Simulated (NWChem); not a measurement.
Molecule: C3H4BrF; SMILES BrC1(CC1)F

```xyz
9

F      1.4772    -1.1085     0.0000
C      0.1660    -0.7553     0.0000
Br    -0.0249     1.1835     0.0000
C     -0.7803    -1.6063    -0.7678
C     -0.7803    -1.6063     0.7678
H     -1.6127    -1.1367    -1.2813
H     -0.3494    -2.4672    -1.2718
H     -1.6127    -1.1367     1.2813
H     -0.3494    -2.4672     1.2718
```
Atoms are numbered in this order, from 1.

All runs: NWChem. Geometry optimised at B3LYP/6-31G*; all other runs use it. Pople sets run with spherical d functions. This build's default masses of Se (78.918 u) and Br (79.917 u) are each other's, which moves their modes by up to 0.6 %.

```csv
quantity,level,value
"vertical, lowest state with f > 0.02, singlet (eV)","CAM-B3LYP/def2-SVPD, TDA",7.72
−ε(HOMO) (eV),CAM-B3LYP/def2-SVP,9.05
"isotropic polarisability (bohr³), static",CAM-B3LYP/def2-SVPD,57.3
dipole in solution (D) in n-hexane,"B3LYP/6-31G*, SMD",2.53
dipole (D),B3LYP/6-31G*,2.27
highest harmonic frequency (cm⁻¹),B3LYP/6-31G*,3258
```
